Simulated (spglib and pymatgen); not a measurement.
Sr$_{2}$Cu(BrO)$_{2}$: one structure

An unreduced description of a crystal follows.

```cif
data_Br2CuO2Sr2
_chemical_formula_sum 'Br2 Cu1 O2 Sr2'
_space_group_name_H-M_alt 'P 1'
_space_group_IT_number 1
_cell_length_a 3.99400
_cell_length_b 9.87840
_cell_length_c 9.87840
_cell_angle_alpha 156.674
_cell_angle_beta 101.663
_cell_angle_gamma 78.337
loop_
_space_group_symop_operation_xyz
  'x, y, z'
loop_
_atom_site_label
_atom_site_type_symbol
_atom_site_fract_x
_atom_site_fract_y
_atom_site_fract_z
_atom_site_occupancy
Br1 Br 0.41365 0.02178 0.56338 1
Br2 Br 0.74943 0.68600 0.89916 1
Cu1 Cu 0.58154 0.85389 0.73127 1
O1 O 0.58154 0.35389 0.23127 1
O2 O 0.08154 0.85389 0.73127 1
Sr1 Sr 0.99163 0.44380 0.14136 1
Sr2 Sr 0.17145 0.26398 0.32118 1
```

Question: What is the symmetry of this crystal? Give space group, standard cell and sites.

Answer: Tetragonal, point group 4/mmm, Pearson symbol tI14; the primitive cell holds 7 atoms. Sites, in one of the equivalent choices of origin:

Space group I4/mmm (No. 139); a = b = 3.9940 Å, c = 18.9322 Å, α = β = γ = 90.00°

```tsv
atom	site	symmetry	x	y	z
Sr	4e	4mm	0.0000	0.0000	0.4101
Cu	2a	4/mmm	0.0000	0.0000	0.0000
Br	4e	4mm	0.0000	0.0000	0.1679
O	4c	mmm.	0.0000	0.5000	0.0000
```

The structure is the DFT-relaxed one (GGA, GGA+U or r2SCAN) of Materials Project entry mp-546898. By spglib and pymatgen, symprec 0.01 Å.
